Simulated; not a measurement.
## (GaAs)2(CuBr)2 [001] superlattice, started as zinc blende: phonons and vibrational spectra

Task: relax (GaAs)2(CuBr)2 [001] superlattice, started as zinc blende, then find its harmonic phonons.

Calculated with an electronic-structure code; DFT PBEsol, scalar-relativistic, plane waves, PAW.

This is a report of a sequence of runs, with most program output left out.

The structure was built from a prototype and need not be the compound's stable phase.

### Step 1. The structure

The structure is orthorhombic, space group Pmm2 (No. 25). The conventional cell has a = 4.009 Å, b = 4.009 Å, c = 11.340 Å, α = 90.00°, β = 90.00°, γ = 90.00°. As has 4 Ga at 2.46 Å nearest. Nearest to As lie 2 Ga at 2.46 Å and 2 Cu at 2.46 Å. Nearest to Br lie 4 Cu at 2.46 Å. Nearest to Br lie 2 Cu at 2.46 Å and 2 Ga at 2.46 Å. Nearest to Cu lie 2 Br at 2.46 Å and 2 As at 2.46 Å. Cu has 4 Br at 2.46 Å nearest. Farther neighbours and most contacts between anions are not listed.

Coordinates:

```cif
data_structure
_symmetry_space_group_name_H-M 'Pmm2'
_symmetry_Int_Tables_number 25
_cell_length_a 4.0093
_cell_length_b 4.0093
_cell_length_c 11.3400
_cell_angle_alpha 90.000
_cell_angle_beta 90.000
_cell_angle_gamma 90.000
_cell_volume 182.28
loop_
_atom_site_label
_atom_site_type_symbol
_atom_site_symmetry_multiplicity
_atom_site_Wyckoff_symbol
_atom_site_fract_x
_atom_site_fract_y
_atom_site_fract_z
_atom_site_occupancy
As1 As 1 c 0.50000 0.00000 0.12500 1
As2 As 1 b 0.00000 0.50000 0.37500 1
Br1 Br 1 c 0.50000 0.00000 0.62500 1
Br2 Br 1 b 0.00000 0.50000 0.87500 1
Cu1 Cu 1 a 0.00000 0.00000 0.50000 1
Cu2 Cu 1 d 0.50000 0.50000 0.75000 1
Ga1 Ga 1 a 0.00000 0.00000 0.00000 1
Ga2 Ga 1 d 0.50000 0.50000 0.25000 1
```

### Step 2. Rough relaxation

The start is far from rest, so a relaxation with loose tolerances brings it close first.

input.yaml

```yaml
crystal:
  lattice:
    - [2.835, 2.835, 0.0]
    - [-2.835, 2.835, 0.0]
    - [0.0, 0.0, 11.34]
  atoms:
    - { symbol: As, position: [0.5, 0.0, 0.125] }
    - { symbol: As, position: [1.0, 0.5, 0.375] }
    - { symbol: Br, position: [0.5, 0.0, 0.625] }
    - { symbol: Br, position: [1.0, 0.5, 0.875] }
    - { symbol: Cu, position: [0.0, 0.0, 0.5] }
    - { symbol: Cu, position: [0.5, 0.5, 0.75] }
    - { symbol: Ga, position: [0.0, 0.0, 0.0] }
    - { symbol: Ga, position: [0.5, 0.5, 0.25] }
kpoints:
  mp_grid: { grid: [6, 6, 2] }
hamiltonian:
  xc: pbesol
scf:
  occupations: { method: gaussian, width: 0.1 }
output:
  forces: true
  stress: true
  eigenvalues: true
relax:
  adjacent_minimum: "off"
  f_tol: 0.05
  max_steps: 80
  cell: { stress_tol: 0.5 }
```

Run with:

```sh
$ dft run input.yaml --threads 8 --pin off --max-ram 14336MiB --backend cpu --events-out ev --progress --plain --runs-dir out
```

Wall time 26 s (8 threads of Intel Xeon Platinum 8375C at 2.90GHz (Ice Lake), shared host); peak memory 1 GiB.

This run has no spin polarisation, although Cu can carry a moment.

Step by step:

| step | energy less that of the first step (eV) | largest force component (eV/Å) | pressure (GPa) | volume (Å³) |
| --- | --- | --- | --- | --- |
| 1 | 0.0000 | 1.3752 | 0.09 | 182.28 |
| 2 | -0.2846 | 0.6071 | 0.13 | 182.47 |
| 3 | -0.3583 | 0.1487 | 0.25 | 183.14 |
| 4 | -0.3658 | 0.0798 | -0.10 | 184.98 |
| 5 | -0.3678 | 0.0449 | -0.03 | 184.68 |
| 6* | -0.3684 | 0.0449 | -0.03 | 184.68 |

Relaxation steps marked * repeat the geometry before them on a plane-wave basis chosen anew for their cell, so energy and pressure can jump there.

Forces are held to the 4 operations that the run works with; a distortion that breaks them can't arise in this run.

| conventional cell, symmetrised | before | after | change |
| --- | --- | --- | --- |
| a (Å) | 4.009 | 3.997 | -0.3 % |
| b (Å) | 4.009 | 4.094 | +2.1 % |
| c (Å) | 11.340 | 11.287 | -0.5 % |
| volume (Å³/atom) | 22.79 | 23.08 | +1.3 % |

The atoms that moved most (Å, as changes of fractional coordinates times the final cell):

| atom | dx | dy | dz | length |
| --- | --- | --- | --- | --- |
| Cu5 | 0.000 | 0.000 | -0.234 | 0.234 |
| Cu6 | 0.000 | 0.000 | -0.176 | 0.176 |
| Ga7 | 0.000 | 0.000 | 0.159 | 0.159 |
| Ga8 | 0.000 | 0.000 | 0.154 | 0.154 |
| Br4 | 0.000 | 0.000 | -0.100 | 0.100 |
| As2 | 0.000 | 0.000 | 0.098 | 0.098 |
| As1 | 0.000 | 0.000 | 0.079 | 0.079 |
| Br3 | 0.000 | 0.000 | 0.021 | 0.021 |

Numbers from this step:

```
pressure          : -0.03396 GPa
volume per atom   : 23.08 Å³
gap on the k-mesh : 0 eV
```

In this step the volume went from 22.79 to 23.08 Å³/atom.

### Step 3. Relaxation

The cell and atoms are relaxed, since residual forces and stress would shift the frequencies.

input.yaml

```yaml
crystal:
  lattice:
    - [2.826179505, 2.826179505, 0.0]
    - [-2.8946005151, 2.8946005151, 0.0]
    - [0.0, 0.0, 11.2872978201]
  atoms:
    - { symbol: As, position: [0.5, 0.0, 0.1319839259] }
    - { symbol: As, position: [1.0, 0.5, 0.3836651097] }
    - { symbol: Br, position: [0.5, 0.0, 0.626841415] }
    - { symbol: Br, position: [1.0, 0.5, 0.8661139695] }
    - { symbol: Cu, position: [0.0, 0.0, 0.4792430198] }
    - { symbol: Cu, position: [0.5, 0.5, 0.7344409064] }
    - { symbol: Ga, position: [0.0, 0.0, 0.0140436078] }
    - { symbol: Ga, position: [0.5, 0.5, 0.2636680459] }
kpoints:
  mp_grid: { grid: [10, 10, 4] }
hamiltonian:
  xc: pbesol
scf:
  occupations: { method: gaussian, width: 0.1 }
output:
  forces: true
  stress: true
  eigenvalues: true
  write_density: true
  write_potential: true
  elf: true
  volumetric_format: npy
relax:
  adjacent_minimum: "off"
  f_tol: 0.005
  max_steps: 80
  cell: { stress_tol: 0.05 }
```

It took 58 s on 8 threads; peak memory 1.5 GiB; 7.5 min of CPU time.

The steps of the relaxation:

| step | energy less that of the first step (eV) | largest force component (eV/Å) | pressure (GPa) | volume (Å³) |
| --- | --- | --- | --- | --- |
| 1 | 0.0000 | 0.0396 | -0.02 | 184.68 |
| 2 | -0.0003 | 0.0149 | -0.01 | 184.63 |
| 3 | -0.0004 | 0.0033 | 0.00 | 184.57 |
| 4* | -0.0004 | 0.0033 | 0.00 | 184.57 |

Relaxation steps marked * repeat the geometry before them on a plane-wave basis chosen anew for their cell, so energy and pressure can jump there.

The run keeps the 4 symmetry operations that it works with, so distortions that break them were not tested.

| conventional cell, symmetrised | before | after | change |
| --- | --- | --- | --- |
| a (Å) | 3.997 | 3.995 | -0.0 % |
| b (Å) | 4.094 | 4.100 | +0.2 % |
| c (Å) | 11.287 | 11.269 | -0.2 % |
| volume (Å³/atom) | 23.08 | 23.07 | -0.1 % |

This step gave:

| Item | Value |
| --- | --- |
| pressure | -1.91e-4 GPa |
| volume per atom | 23.07 Å³ |

Valence density in the ac plane at fractional y = 0.000, with atoms of As and Br and Cu and Ga within 0.2 Å of it. It is the smooth field of the valence electrons, not physical close to the nuclei.

Ten steps, logarithmic in the rise over the least value, from '_' (0 e/Å³) to '@' (49 e/Å³), each cell a mean:
```
++==::________________..::==
....______________________..
____________________________
____________________________
____________________________
____________________________
__________........__________
________..::::::::::..______
______..::::..__..::....____
______..::::::..::::....____
::::........::::::........::
%%**--..______________..==##
@@%%==..______________::**%%
++==::________________..--++
..________________________..
____________________________
____________________________
____________________________
__________........__________
________..--++++==::..______
______..::++##%%##==....____
........::--****++--........
**++::........::........--++
@@##--..____________....==%%
```
Columns run along a (4.0 Å), rows up along c (11.3 Å). Atoms in or near the plane, at fractional coordinates: As at (0.50, 0.13), Br at (0.50, 0.63), Cu at (0.00, 0.48), Ga at (0.00, 0.01).

Electrostatic potential energy in the ac plane at fractional y = 0.000, with atoms of As and Br and Cu and Ga within 0.2 Å of it. With pseudopotentials it is smooth inside the atoms' cores, unlike the true potential.

Ten even steps from '0' (-47 eV) to '9' (12 eV), each cell a mean:
```
55679999998755
77899999999887
99999999999999
99999999999999
99999999999999
99999999999999
99999887899999
99997411258999
99985000016999
99986100027999
67888754578876
01489999999731
00379999999610
23689999999853
88999999999998
99999999999999
99999999999999
99999999999999
99999877789999
99987678767999
99986899976899
77886688867877
55578776778755
55568999998655
```
Columns run along a (4.0 Å; values clipped at the 3rd and 97th percentile), rows up along c (11.3 Å). Atoms in or near the plane, at fractional coordinates: As at (0.50, 0.13), Br at (0.50, 0.63), Cu at (0.00, 0.48), Ga at (0.00, 0.01).

ELF in the ac plane at fractional y = 0.000, with atoms of As and Br and Cu and Ga within 0.2 Å of it. It is the smooth field of the valence electrons, not physical close to the nuclei.

Values, 24 rows by 14 columns, each cell a mean:
```
0.10 0.16 0.26 0.32 0.38 0.35 0.25 0.22 0.27 0.37 0.37 0.31 0.23 0.14
0.24 0.25 0.27 0.27 0.23 0.13 0.07 0.06 0.08 0.16 0.25 0.27 0.26 0.25
0.19 0.18 0.15 0.11 0.06 0.03 0.02 0.01 0.02 0.04 0.08 0.12 0.17 0.19
0.06 0.05 0.04 0.03 0.02 0.02 0.02 0.02 0.01 0.02 0.02 0.03 0.05 0.06
0.02 0.02 0.02 0.02 0.03 0.05 0.06 0.07 0.06 0.04 0.02 0.02 0.02 0.02
0.01 0.01 0.03 0.08 0.18 0.29 0.37 0.39 0.35 0.26 0.15 0.06 0.02 0.01
0.01 0.04 0.17 0.38 0.58 0.71 0.76 0.77 0.75 0.67 0.53 0.32 0.11 0.03
0.03 0.11 0.41 0.68 0.81 0.80 0.64 0.54 0.69 0.82 0.79 0.62 0.29 0.07
0.06 0.16 0.51 0.79 0.85 0.52 0.07 0.01 0.14 0.70 0.86 0.73 0.38 0.12
0.10 0.13 0.34 0.69 0.86 0.72 0.35 0.22 0.43 0.82 0.84 0.59 0.24 0.12
0.18 0.16 0.15 0.29 0.61 0.82 0.84 0.83 0.85 0.78 0.52 0.23 0.14 0.16
0.57 0.40 0.21 0.14 0.19 0.37 0.52 0.57 0.49 0.31 0.16 0.15 0.26 0.46
0.83 0.58 0.26 0.18 0.15 0.12 0.12 0.12 0.12 0.13 0.15 0.20 0.34 0.67
0.32 0.26 0.21 0.20 0.18 0.11 0.05 0.03 0.06 0.14 0.19 0.20 0.22 0.28
0.19 0.20 0.20 0.20 0.15 0.08 0.04 0.02 0.04 0.10 0.17 0.20 0.20 0.20
0.19 0.18 0.15 0.11 0.07 0.04 0.03 0.02 0.03 0.05 0.08 0.12 0.16 0.19
0.07 0.06 0.05 0.04 0.04 0.06 0.08 0.08 0.07 0.05 0.04 0.04 0.05 0.07
0.02 0.02 0.04 0.08 0.17 0.29 0.37 0.40 0.36 0.25 0.14 0.07 0.03 0.02
0.02 0.04 0.14 0.31 0.48 0.59 0.64 0.65 0.63 0.56 0.44 0.25 0.09 0.04
0.08 0.13 0.33 0.52 0.60 0.59 0.48 0.43 0.51 0.61 0.58 0.48 0.26 0.11
0.21 0.29 0.50 0.62 0.62 0.42 0.22 0.23 0.24 0.51 0.63 0.60 0.43 0.26
0.27 0.31 0.47 0.67 0.69 0.55 0.35 0.29 0.39 0.61 0.71 0.63 0.40 0.29
0.10 0.15 0.30 0.50 0.69 0.68 0.60 0.57 0.62 0.70 0.66 0.44 0.24 0.13
0.21 0.05 0.20 0.36 0.52 0.60 0.53 0.50 0.55 0.60 0.47 0.32 0.13 0.05
```
Columns run along a (4.0 Å), rows up along c (11.3 Å). Atoms in or near the plane, at fractional coordinates: As at (0.50, 0.13), Br at (0.50, 0.63), Cu at (0.00, 0.48), Ga at (0.00, 0.01).

In this step the volume went from 23.08 to 23.07 Å³/atom.

### Step 4. Tight relaxation

Phonons need a cell at rest on their own settings, so the relaxation is repeated with tight tolerances on forces and stress on the k mesh and occupations of the first response run.

input.yaml

```yaml
crystal:
  lattice:
    - [2.8248428861, 2.8248428861, 0.0]
    - [-2.8990102988, 2.8990102988, 0.0]
    - [0.0, 0.0, 11.2689343721]
  atoms:
    - { symbol: As, position: [0.5, 0.0, 0.1322798563] }
    - { symbol: As, position: [1.0, 0.5, 0.3837980189] }
    - { symbol: Br, position: [0.5, 0.0, 0.6269674507] }
    - { symbol: Br, position: [1.0, 0.5, 0.8655777819] }
    - { symbol: Cu, position: [0.0, 0.0, 0.4795740012] }
    - { symbol: Cu, position: [0.5, 0.5, 0.733839791] }
    - { symbol: Ga, position: [0.0, 0.0, 0.0140752999] }
    - { symbol: Ga, position: [0.5, 0.5, 0.2638878001] }
kpoints:
  mp_grid: { grid: [12, 12, 4] }
hamiltonian:
  xc: pbesol
scf:
  occupations: { method: methfessel_paxton, width: 0.2 }
output:
  forces: true
  stress: true
  eigenvalues: true
relax:
  adjacent_minimum: "off"
  f_tol: 0.001
  max_steps: 60
  cell: { stress_tol: 0.01 }
```

Elapsed: 2.1 min, on 8 threads; peak memory 1.8 GiB.

Little changed from the start: no atom moved by 0.005 Å and no cell edge by 0.1 %.

Numbers from this step:

| Quantity | Value |
| --- | --- |
| pressure | -1.36e-4 GPa |

The largest force component left is 0.19 meV/Å and the pressure is 0.000 GPa, within the tolerances set. The cell now holds 23.07 Å³/atom.

### Step 5. Zone-centre response

The zone centre is the only wavevector solved here; it holds the modes that light can see, as far as symmetry allows. No field response is asked, since the mesh shows no gap.

input.yaml

```yaml
crystal:
  lattice:
    - [2.8240996498, 2.8240996498, 0.0]
    - [-2.898230848, 2.898230848, 0.0]
    - [0.0, 0.0, 11.2727195014]
  atoms:
    - { symbol: As, position: [0.5, 0.0, 0.1320874345] }
    - { symbol: As, position: [1.0, 0.5, 0.3836170547] }
    - { symbol: Br, position: [0.5, 0.0, 0.6271165833] }
    - { symbol: Br, position: [1.0, 0.5, 0.8658589419] }
    - { symbol: Cu, position: [0.0, 0.0, 0.4797015171] }
    - { symbol: Cu, position: [0.5, 0.5, 0.7339779444] }
    - { symbol: Ga, position: [0.0, 0.0, 0.0139223825] }
    - { symbol: Ga, position: [0.5, 0.5, 0.2637181416] }
kpoints:
  mp_grid: { grid: [12, 12, 4] }
hamiltonian:
  xc: pbesol
scf:
  occupations: { method: methfessel_paxton, width: 0.2 }
output:
  eigenvalues: true
phonons:
  method: dfpt
```

It took 8.5 min on 8 threads; peak memory 7.8 GiB.

Numbers from this step:

```
sum-rule residual before enforcement                    : 8.99e-5 eV/Å²
point group                                             : mm2
highest optical mode at the zone centre (no LO-TO term) : 284.1 cm⁻¹
lowest optical zone-centre mode                         : 33.57 cm⁻¹
```

Patterns of degenerate modes are one choice out of their space. Modes at Γ, with each element's share of the kinetic energy:

| mode | frequency (cm⁻¹) | symmetry | As % | Br % | Cu % | Ga % |
| --- | --- | --- | --- | --- | --- | --- |
| 1 | 0.0 | acoustic | 26 | 28 | 22 | 24 |
| 2 | 0.0 | acoustic | 26 | 28 | 22 | 24 |
| 3 | 0.0 | acoustic | 26 | 28 | 22 | 24 |
| 4 | 33.6 | B1 | 2 | 21 | 76 | 1 |
| 5 | 36.2 | B2 | 20 | 27 | 27 | 25 |
| 6 | 46.3 | B1 | 22 | 10 | 45 | 24 |
| 7 | 52.2 | B2 | 3 | 39 | 12 | 46 |
| 8 | 54.8 | B2 | 46 | 3 | 38 | 12 |
| 9 | 55.5 | B1 | 44 | 2 | 5 | 49 |
| 10 | 80.3 | B1 | 4 | 67 | 25 | 5 |
| 11 | 82.8 | A1 | 17 | 28 | 40 | 15 |
| 12 | 97.1 | A1 | 15 | 30 | 37 | 18 |
| 13 | 115.9 | B1 | 0 | 73 | 27 | 0 |
| 14 | 121.3 | B2 | 0 | 49 | 2 | 48 |
| 15 | 133.7 | A1 | 8 | 38 | 48 | 7 |
| 16 | 148.4 | A1 | 3 | 57 | 34 | 6 |
| 17 | 169.6 | A1 | 36 | 17 | 17 | 29 |
| 18 | 201.2 | B2 | 0 | 52 | 47 | 0 |
| 19 | 205.1 | B2 | 55 | 1 | 0 | 44 |
| 20 | 226.4 | A1 | 48 | 2 | 0 | 50 |
| 21 | 245.3 | A1 | 48 | 0 | 2 | 50 |
| 22 | 258.8 | B2 | 49 | 0 | 50 | 0 |
| 23 | 269.6 | B1 | 52 | 0 | 0 | 48 |
| 24 | 284.1 | B1 | 51 | 0 | 0 | 49 |

Displacements in mode 4 (33.6 cm⁻¹), the largest set to 1:
```
As1 -0.11 -0.11  0.00
As2 -0.13 -0.13  0.00
Br3 -0.28 -0.28  0.00
Br4  0.54  0.54  0.00
Cu5 -0.81 -0.81  0.00
Cu6  1.00  1.00  0.00
Ga7 -0.10 -0.10  0.00
Ga8 -0.12 -0.12  0.00
```

Displacements in mode 14 (121.3 cm⁻¹), the largest set to 1:
```
As1 -0.01  0.01  0.00
As2 -0.03  0.03  0.00
Br3 -0.01  0.01  0.00
Br4 -0.94  0.94  0.00
Cu5 -0.01  0.01  0.00
Cu6  0.23 -0.23  0.00
Ga7  1.00 -1.00  0.00
Ga8 -0.06  0.06  0.00
```

Before it was imposed, the acoustic sum rule was missed by 9.0e-5 eV/Å². Small misses are needed for a sound result but don't prove that mesh and cutoff are converged. The lowest optical mode is real, 33.6 cm⁻¹.

### Step 6. Isotope substitution, element Br, natural mass 79.904 amu

An isotope changes the mass and not the force constants, so no new electronic calculation is needed; the shifts show which modes move this element.

The same force constants with the mass of Br changed from 79.904 to 80.916 u (phonopy, no LO-TO term). Both lists are sorted by frequency; levels can cross, so a row need not hold one and the same mode. Modes under 3 cm⁻¹ are left out. Isotope shifts, by row:

| q | rank | natural mass (cm⁻¹) | changed mass (cm⁻¹) |
| --- | --- | --- | --- |
| 0 0 0 | 4 | 33.57 | 33.52 |
| 0 0 0 | 5 | 36.25 | 36.18 |
| 0 0 0 | 6 | 46.27 | 46.24 |
| 0 0 0 | 7 | 52.2 | 52.07 |
| 0 0 0 | 8 | 54.78 | 54.77 |
| 0 0 0 | 9 | 55.55 | 55.55 |
| 0 0 0 | 10 | 80.27 | 79.93 |
| 0 0 0 | 11 | 82.83 | 82.68 |
| 0 0 0 | 12 | 97.13 | 96.95 |
| 0 0 0 | 13 | 115.9 | 115.3 |
| 0 0 0 | 14 | 121.3 | 121 |
| 0 0 0 | 15 | 133.7 | 133.4 |
| 0 0 0 | 16 | 148.4 | 147.9 |
| 0 0 0 | 17 | 169.6 | 169.4 |
| 0 0 0 | 18 | 201.2 | 200.5 |
| 0 0 0 | 19 | 205.1 | 205.1 |
| 0 0 0 | 20 | 226.4 | 226.4 |
| 0 0 0 | 21 | 245.3 | 245.2 |
| 0 0 0 | 22 | 258.8 | 258.8 |
| 0 0 0 | 23 | 269.6 | 269.6 |
| 0 0 0 | 24 | 284.1 | 284.1 |

A mode of this element alone would shift by -0.63 %. The highest zone-centre frequency without the field goes from 284.1 to 284.1 cm⁻¹ (-0.0 %). The product of the frequency ratios over all optical modes at Γ is 0.968; the product rule, (m/m′)^(3k/2) (M′/M)^(3/2) with k = 2 such atoms and M the mass of the cell, gives 0.968.

### Step 7. Another isotope, element Cu, natural mass 63.546 amu

The same for Cu, from 63.55 to 64.93 u.

The same force constants with the mass of Cu changed from 63.546 to 64.928 u (phonopy, no LO-TO term). Both lists are sorted by frequency; levels can cross, so a row need not hold one and the same mode. Modes under 3 cm⁻¹ are left out. Isotope shifts, by row:

| q | rank | natural mass (cm⁻¹) | changed mass (cm⁻¹) |
| --- | --- | --- | --- |
| 0 0 0 | 4 | 33.57 | 33.29 |
| 0 0 0 | 5 | 36.25 | 36.14 |
| 0 0 0 | 6 | 46.27 | 46.04 |
| 0 0 0 | 7 | 52.2 | 52.13 |
| 0 0 0 | 8 | 54.78 | 54.55 |
| 0 0 0 | 9 | 55.55 | 55.52 |
| 0 0 0 | 10 | 80.27 | 80.05 |
| 0 0 0 | 11 | 82.83 | 82.47 |
| 0 0 0 | 12 | 97.13 | 96.74 |
| 0 0 0 | 13 | 115.9 | 115.5 |
| 0 0 0 | 14 | 121.3 | 121.3 |
| 0 0 0 | 15 | 133.7 | 133.1 |
| 0 0 0 | 16 | 148.4 | 147.9 |
| 0 0 0 | 17 | 169.6 | 169.3 |
| 0 0 0 | 18 | 201.2 | 200.2 |
| 0 0 0 | 19 | 205.1 | 205.1 |
| 0 0 0 | 20 | 226.4 | 226.4 |
| 0 0 0 | 21 | 245.3 | 245.2 |
| 0 0 0 | 22 | 258.8 | 257.4 |
| 0 0 0 | 23 | 269.6 | 269.6 |
| 0 0 0 | 24 | 284.1 | 284.1 |

A mode of this element alone would shift by -1.07 %. The highest zone-centre frequency without the field goes from 284.1 to 284.1 cm⁻¹ (-0.0 %). The product of the frequency ratios over all optical modes at Γ is 0.944; the product rule, (m/m′)^(3k/2) (M′/M)^(3/2) with k = 2 such atoms and M the mass of the cell, gives 0.944.

### Step 8. Isotope substitution, element Ga, natural mass 69.723 amu

The same for Ga, from 69.72 to 70.92 u.

The same force constants with the mass of Ga changed from 69.723 to 70.925 u (phonopy, no LO-TO term). Both lists are sorted by frequency; levels can cross, so a row need not hold one and the same mode. Modes under 3 cm⁻¹ are left out. Isotope shifts, by row:

| q | rank | natural mass (cm⁻¹) | changed mass (cm⁻¹) |
| --- | --- | --- | --- |
| 0 0 0 | 4 | 33.57 | 33.57 |
| 0 0 0 | 5 | 36.25 | 36.17 |
| 0 0 0 | 6 | 46.27 | 46.17 |
| 0 0 0 | 7 | 52.2 | 52 |
| 0 0 0 | 8 | 54.78 | 54.72 |
| 0 0 0 | 9 | 55.55 | 55.32 |
| 0 0 0 | 10 | 80.27 | 80.23 |
| 0 0 0 | 11 | 82.83 | 82.72 |
| 0 0 0 | 12 | 97.13 | 96.98 |
| 0 0 0 | 13 | 115.9 | 115.9 |
| 0 0 0 | 14 | 121.3 | 120.9 |
| 0 0 0 | 15 | 133.7 | 133.7 |
| 0 0 0 | 16 | 148.4 | 148.4 |
| 0 0 0 | 17 | 169.6 | 169.2 |
| 0 0 0 | 18 | 201.2 | 201.2 |
| 0 0 0 | 19 | 205.1 | 204.3 |
| 0 0 0 | 20 | 226.4 | 225.5 |
| 0 0 0 | 21 | 245.3 | 244.2 |
| 0 0 0 | 22 | 258.8 | 258.8 |
| 0 0 0 | 23 | 269.6 | 268.5 |
| 0 0 0 | 24 | 284.1 | 282.9 |

A mode of this element alone would shift by -0.85 %. The highest zone-centre frequency without the field goes from 284.1 to 282.9 cm⁻¹ (-0.4 %). The product of the frequency ratios over all optical modes at Γ is 0.956; the product rule, (m/m′)^(3k/2) (M′/M)^(3/2) with k = 2 such atoms and M the mass of the cell, gives 0.956.

### Step 9. Results

| Property | Result |
| --- | --- |
| space group after relaxation (within 0.01 Å) | Pmm2 |
| volume per atom | 23.1 Å³ |
| electronic character | no gap on this mesh |
| highest optical mode at the zone centre (no LO-TO term) | 284 cm⁻¹ |
| lowest optical zone-centre mode | 33.6 cm⁻¹ |
| imaginary modes at Γ (the only wavevector solved) | none |

In words: The structure is stable against zone-centre distortions, since no mode there is imaginary; other wavevectors were not solved, so zone-boundary instabilities are untested. The optical modes at Γ span 34 to 284 cm⁻¹. No dispersion was computed. With no gap, or one that is small against the smearing, the frequencies hang on the k mesh and the smearing, most of all near Kohn anomalies. A semilocal functional can close a gap that the real compound would have, so the metallic treatment may be an artefact of the level. The starting cell was built on a prototype and not taken from a measurement, so the phase need not exist. These are harmonic frequencies at zero temperature: anharmonic shifts, linewidths and thermal expansion are left out.

[Logs are printed without paths, hosts, clocks, repeated set-up lines and the standing remarks that a program may print on its own settings, such as how far it seeks lower states.]

[Hosts, paths, dates, database ids (printed as entryN), source tags and the programs' standing remarks are cut or masked in the printed files.]
